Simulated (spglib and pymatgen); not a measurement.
**Tl$_{2}$WCl$_{6}$ in Fm-3m**

```cif
data_Cl24Tl8W4
_chemical_formula_sum 'Tl8 W4 Cl24'
_space_group_name_H-M_alt 'Fm-3m'
_space_group_IT_number 225
_space_group_name_Hall '-F 4 2 3'
_cell_length_a 9.87103
_cell_length_b 9.87103
_cell_length_c 9.87103
_cell_angle_alpha 90.000
_cell_angle_beta 90.000
_cell_angle_gamma 90.000
loop_
_atom_site_label
_atom_site_type_symbol
_atom_site_symmetry_multiplicity
_atom_site_Wyckoff_symbol
_atom_site_fract_x
_atom_site_fract_y
_atom_site_fract_z
_atom_site_occupancy
Tl1 Tl 8 c 0.25000 0.25000 0.25000 1
W1 W 4 a 0.00000 0.00000 0.00000 1
Cl1 Cl 24 e 0.00000 0.00000 0.24087 1
```

**Question.** What layers does a cut along (111) meet, and what is the surface unit cell?

**Answer.** Surface mesh 6.980 Å × 6.980 Å, angle 120.0°, area 42.19 Å². The stacking repeats (up to a lateral shift) every 5.699 Å. Layers (atoms within 0.1 Å grouped), per mesh:

```
layer  height (Å)   atoms  formal charge  gap to next (Å)
-----  ----------  ------  -------------  ---------------
1            0.04  Tl Cl3             -2             1.39
2            1.42       W             +4             1.39
3            2.81  Cl3 Tl             -2             2.93
```

With formal charges Tl +1, W +4, Cl -1: the layers are charged, but a repeat unit that starts at layer 1 has no dipole, Tasker type II (non-polar for that cut).

The structure is the DFT-relaxed one (GGA, GGA+U or r2SCAN) of Materials Project entry mp-29556. (spglib and pymatgen; tolerance 0.01 Å.)
